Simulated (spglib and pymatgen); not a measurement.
Ti₃GeC₂: a form to analyse

A powder of Ti3GeC2 is hexagonal.

Simulated powder pattern, Cu Kα, λ = 1.54184 Å (kinematic, ideal powder, no thermal factors, no anomalous dispersion; the 18 strongest lines at most, above 1 %, up to 2θ = 90°):

```csv
2θ (°),I/Imax (%)
9.93,4.9
33.46,11
33.85,14
34.99,4.2
36.82,3.9
39.26,100
40.51,19
42.22,19
45.62,2.6
53.52,10
57.94,7.7
59.82,25
72.85,12
73.91,14
74.75,17
75.91,2.6
82.63,2.2
84.42,2.6
```

### Question
Assign Miller indices and find the cell.

### Answer
Centring P, a = 3.0923 Å, b = 3.0923 Å, c = 17.8136 Å, α = 90.00°, β = 90.00°, γ = 120.00°. Lines: 9.93° (0002), 33.46° (1 0 -1 0), 33.85° (1 0 -1 1), 34.99° (1 0 -1 2), 36.82° (1 0 -1 3), 39.26° (1 0 -1 4), 40.51° (0008), 42.22° (1 0 -1 5), 45.62° (1 0 -1 6), 53.52° (1 0 -1 8), 57.94° (1 0 -1 9), 59.82° (1 1 -2 0), 72.85° (1 0 -1 12), 73.91° (2 0 -2 4), 74.75° (1 1 -2 8), 75.91° (2 0 -2 5), 82.63° (1 1 -2 10), 84.42° (2 0 -2 8). The structure behind the pattern has space group P6₃/mmc (No. 194); the lines alone need not fix it.

The structure is the DFT-relaxed one (GGA, GGA+U or r2SCAN) of Materials Project entry mp-1095505. (spglib and pymatgen; tolerance 0.01 Å.)
